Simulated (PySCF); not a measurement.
Gas-phase reaction: 2 CH₃CHO (ethanal) + C₃H₄ (propyne) → CO₂ + 2 C₃H₆ (propylene)

Computed with PySCF (xtb for GFN2) and rigid-rotor harmonic-oscillator thermochemistry at 1 bar. Table values come from the NASA 1993 polynomials. † marks an energy on the PBE0/def2-TZVP geometry and frequencies; other levels use their own. 6-31G* has spherical d functions here. All species are closed-shell singlets. B3LYP is the form with VWN-RPA correlation. The harmonic model lacks anharmonicity and excited electronic states, which grow with temperature; levels with a mode under 35 cm⁻¹ are left out. Internal rotation in CH₃CHO (ethanal), C₃H₆ (propylene) is treated as a harmonic vibration of one conformer, which makes the entropy rough.

ΔH° and ΔS° at 298 K: table -206 kJ, -29 J/K; B3LYP/6-31G* -209 kJ, -29 J/K; BLYP/def2-TZVP† -207 kJ, -28 J/K; GFN2-xTB -242 kJ, -28 J/K; PBE0/def2-QZVP† -216 kJ, -28 J/K.

Question: With the heat capacities included, give log10 K at 500, 600, 1000, 1200, 1400 K for each.

Answer: 
| T (K) | table | B3LYP/6-31G* | BLYP/def2-TZVP† | GFN2-xTB | PBE0/def2-QZVP† |
|---|---|---|---|---|---|
| 500 | 20.0 | 20.2 | 20.1 | 23.8 | 21.0 |
| 600 | 16.4 | 16.6 | 16.5 | 19.6 | 17.3 |
| 1000 | 9.2 | 9.3 | 9.2 | 11.1 | 9.7 |
| 1200 | 7.4 | 7.4 | 7.4 | 9.0 | 7.8 |
| 1400 | 6.1 | 6.1 | 6.1 | 7.5 | 6.5 |
Ten kJ in ΔG° is worth 1.04 decades in K at 500 K and 0.37 at 1400 K. Holding ΔH° and ΔS° at their 298 K values would give 6.2 (table), 6.2 (B3LYP/6-31G*), 6.2 (BLYP/def2-TZVP†) at 1400 K.
